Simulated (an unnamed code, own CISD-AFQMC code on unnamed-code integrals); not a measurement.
HSi, SMILES `[SiH+]` (lower singlet) (charge 1, multiplicity 1). This singlet lies 2.27 eV below the relaxed triplet at the level composite: frozen-core CCSD(T) with HF/cc-pV5Z and the correlation energy extrapolated as X^-3 from cc-pVQZ and cc-pV5Z, plus full CI minus CCSD(T) in cc-pVDZ // B3LYP-D3(BJ)/def2-TZVP (unnamed code).

Cartesian coordinates (Å):
SMILES: [SiH+]
```xyz
2

Si     0.7575     0.0000     0.0000
H     -0.7575     0.0000     0.0000
```
Charge +1, spin multiplicity 1.

Frozen-core energies in cc-pVDZ from the unnamed code at a geometry from B3LYP-D3(BJ)/def2-TZVP; the HF reference has <S^2> = 0.00 (restricted, and unstable towards unrestricted orbitals) and the T1 diagnostic is 0.011.

```csv
level,energy (Ha)
HF,-289.15448
MP2,-289.21236
CCSD,-289.23628
```

Problem. Estimate the energies of CCSD(T), CCSDT, CCSDT(Q), phaseless AFQMC, CISD trial (own CISD-AFQMC code on the unnamed code integrals; ±0.05 mHa) and full CI, and give each level's error against full CI.

Solution. 
```json
[
 {"level": "MP2", "energy (Ha)": "-289.21236", "error against full CI (mHa)": "25.42"},
 {"level": "CCSD", "energy (Ha)": "-289.23628", "error against full CI (mHa)": "1.50"},
 {"level": "CCSD(T)", "energy (Ha)": "-289.23737", "error against full CI (mHa)": "0.41"},
 {"level": "CCSDT", "energy (Ha)": "-289.23773", "error against full CI (mHa)": "0.05"},
 {"level": "CCSDT(Q)", "energy (Ha)": "-289.23777", "error against full CI (mHa)": "0.01"},
 {"level": "phaseless AFQMC, CISD trial (own CISD-AFQMC code on the unnamed code integrals; ±0.05 mHa)", "energy (Ha)": "-289.23760", "error against full CI (mHa)": "0.18"},
 {"level": "full CI", "energy (Ha)": "-289.23778", "error against full CI (mHa)": "0.00"}
]
```
